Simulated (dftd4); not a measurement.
C4H11O2Si, doublet, geometry from GFN2-xTB; D4 for pbe0 run with dftd4.

dftd4 was given this input:
```
$ dftd4 mol.xyz --func pbe0 --charge 0 --json dftd4.json --noedisp --grad

# file mol.xyz
18

C     -0.65835587    -0.73432198    -1.77604633
Si    -0.16692379    -0.30798811    -0.03364821
C     -0.07708505    -1.87512626     1.04903813
O      1.23954275     0.53166448    -0.00132016
C      2.49755544     0.13109367    -0.45336822
O     -1.25083646     0.61161405     0.74902571
C     -1.61521584     1.93310563     0.47321147
H     -1.68802669    -0.83536596    -2.07212133
H      0.04332067    -1.08794366    -2.51220971
H      0.26117984    -1.63086485     2.05094404
H      0.61669214    -2.59399222     0.62481155
H     -1.04380904    -2.35707328     1.13132761
H      2.79256428    -0.81936953    -0.00213440
H      3.21647159     0.90112387    -0.17005101
H      2.50245277     0.01830605    -1.54034487
H     -2.15567110     1.99188037    -0.47472399
H     -2.26404350     2.27469779     1.28072755
H     -0.73524029     2.57570009     0.41619484
```

What the program printed (banner, timings and long lists left out):

```
                    ____  _____ _____     ____  _  _
      -------------|  _ \|  ___|_   _|---|  _ \| || |------------
     |             | | | | |_    | | ___ | | | | || |_           |
     |             | |_| |  _|   | ||___|| |_| |__   _|          |
     |             |____/|_|     |_|     |____/   |_|            |
     |             ===================================           |
     |            E. Caldeweyher, S. Ehlert & S. Grimme          |
     |          Mulliken Center for Theoretical Chemistry        |
     |                    University of Bonn                     |
      -----------------------------------------------------------

Rational (Becke-Johnson) damping: pbe0-D4-ATM
---------------------
  s6         1.0000
  s8         1.2007
  s9         1.0000
  a1         0.4009
  a2         5.0293
 alp        16.0000
--------------------

Dispersion energy:      -1.2827258407400E-02 Eh

Gradient norm:           7.6756240130581E-04 Eh/a0
--------------------------------------------------
     #    Z           dE/dx      dE/dy      dE/dz
--------------------------------------------------
     1    6 C    -1.511E-04 -1.448E-04 -3.597E-04
     2   14 Si    3.916E-05  8.991E-05  2.304E-05
     3    6 C    -4.400E-05 -2.637E-04  1.832E-04
     4    8 O     2.531E-04  1.160E-04  6.733E-06
     5    6 C     1.464E-04  2.373E-06 -3.214E-05
     6    8 O    -1.970E-04  1.499E-04  1.375E-04
     7    6 C    -4.421E-05  7.235E-05  9.440E-06
     8    1 H    -5.252E-05 -3.576E-05 -9.896E-05
     9    1 H    -3.113E-05 -3.372E-05 -1.143E-04
    10    1 H    -1.267E-05 -6.991E-05  6.750E-05
    11    1 H    -1.232E-05 -9.545E-05  6.260E-05
    12    1 H    -1.259E-05 -7.478E-05  5.693E-05
    13    1 H     1.023E-04  3.170E-05 -4.896E-06
    14    1 H     7.783E-05  2.439E-05 -6.116E-06
    15    1 H     9.569E-05  3.321E-05 -1.400E-05
    16    1 H    -6.036E-05  7.251E-05  2.651E-05
    17    1 H    -4.508E-05  5.590E-05  2.491E-05
    18    1 H    -5.153E-05  6.982E-05  3.166E-05
--------------------------------------------------

Virial:
--------------------------------------------------
      component           x          y          z
--------------------------------------------------
          x       4.212E-03 -1.479E-04 -1.638E-04
          y      -1.479E-04  3.626E-03  9.154E-06
          z      -1.638E-04  9.154E-06  3.291E-03
--------------------------------------------------

[Info] Dispersion results written to 'dftd4.txt'
[Info] JSON dump of results written to 'dftd4.json'
```
